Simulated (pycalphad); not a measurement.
## Effect of Ti content in Al-Ti

All values are pycalphad results on the COST 507 light-alloy database (1999) (1 atm), not direct measurements. The data set is of 1999 and partly superseded. Amounts are mole fractions of atoms. Diffusion is slow at the low end, where real alloys seldom reach equilibrium.

```csv
alloy,liquidus (K),first solid,solidus (K),phases at 800 K
Al-44.12Ti (wt.%),1652,AL11TI5,1646,"AL2TI 0.70, AL3M_D022 0.30"
Al-60.37Ti (wt.%),(withheld),(withheld),(withheld),(withheld)
Al-74Ti (wt.%),1923,bcc,1880,"ALM_D019 0.73, ALTI 0.27"
```

Question: Complete the blanks.

Answer: 
- Al-60.37Ti (wt.%), liquidus (K): 1746
- Al-60.37Ti (wt.%), first solid: hcp
- Al-60.37Ti (wt.%), solidus (K): 1717
- Al-60.37Ti (wt.%), phases at 800 K: ALTI 1.00

Database names, with the compositions (at.%) that they take in these runs: AL11TI5: Al 68 Ti 32; AL3M_D022: Al 73-75 Ti 25-27; AL2TI: Al 67 Ti 33; ALTI: Al 49-54 Ti 46-51; ALM_D019: Ti 62-68 Al 32-38.
